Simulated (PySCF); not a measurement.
A small calculation by hand: chemical shift, span and skew from a shielding tensor

Si(H)2(vinyl)2 (C₄H₈Si), SMILES C=C[SiH2]C=C. Atoms are numbered in the order given.

```xyz
13

Si     0.0000     0.0000     0.6639
C     -1.4740     0.4662    -0.3945
C     -2.6437    -0.1825    -0.3446
C      1.4740    -0.4662    -0.3945
C      2.6437     0.1825    -0.3446
H     -0.4190    -1.1453     1.5284
H      0.4190     1.1453     1.5284
H     -1.3775     1.3037    -1.0996
H     -3.4953     0.0972    -0.9771
H     -2.8046    -1.0280     0.3360
H      1.3775    -1.3037    -1.0996
H      3.4953    -0.0972    -0.9771
H      2.8046     1.0280     0.3360
```

The structure is a stationary point at ωB97X-D3(BJ)/def2-SVP. The values are those of a single conformer.

GIAO shieldings from HF/pcSseg-1 (PySCF), non-relativistic, no solvent. The symmetric part of the tensor of C3 has the principal values -100.9, 68.1, 166.9 ppm. The same nucleus in TMS has σ = 192.6 ppm at this level (PySCF, at its B3LYP-D3(BJ)/def2-TZVP geometry).

Q: Work out the isotropic shielding, the ¹³C shift against TMS, the span and the skew.

A: 
σ(iso) = (σ11 + σ22 + σ33)/3 = 44.7 ppm. δ = σ(ref) − σ(iso) = 192.6 − (44.7) = 147.9 ppm.
Span Ω = σ33 − σ11 = 267.8 ppm. Skew κ = 3(σ(iso) − σ22)/Ω = -0.26. Tumbling in solution averages the tensor to δ; in a static solid the shielding alone would spread this spin-1/2 line over Ω.
